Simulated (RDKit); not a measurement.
Input for RDKit: UFF on C5H12 (SMILES CCC(C)C), a point of a torsion scan.

```python
from rdkit import Chem
from rdkit.Chem import AllChem, rdDetermineBonds

blocks = [
'''17

C     1.63230731    0.82391017    0.09495285
C     0.69530597    0.20424383    1.12553941
C    -0.58608868   -0.38556314    0.52554658
C    -1.45080055   -0.97426205    1.63934388
C    -0.28648298   -1.46395464   -0.51367981
H     2.45655189    1.32862553    0.59452607
H     2.05041622    0.06631727   -0.56205473
H     1.10227314    1.55507578   -0.51234046
H     0.41476230    0.96903018    1.85390929
H     1.22828944   -0.58306007    1.66475211
H    -1.14421959    0.42201496    0.03797206
H    -0.92932421   -1.79472807    2.12789350
H    -2.38755055   -1.35443404    1.23797263
H    -1.68104540   -0.22024189    2.38925283
H     0.34543759   -2.23851731   -0.08353697
H     0.21719224   -1.04644444   -1.38104520
H    -1.21149070   -1.92614888   -0.85196132
''',
]
mol = None
for b in blocks:
    f = Chem.MolFromXYZBlock(b)
    rdDetermineBonds.DetermineBonds(f, charge=0)
    mol = f if mol is None else Chem.CombineMols(mol, f)
Chem.SanitizeMol(mol)
print(Chem.MolToSmiles(Chem.RemoveHs(mol)))
ff = AllChem.UFFGetMoleculeForceField(mol, vdwThresh=100.0, ignoreInterfragInteractions=False)
e = ff.CalcEnergy()
print(f'UFF energy {e:.6f} kcal/mol')
```

Output:

```
CCC(C)C
UFF energy 7.385192 kcal/mol
```

The run finished.

Cost: about 0.03 core-seconds (a rough figure).
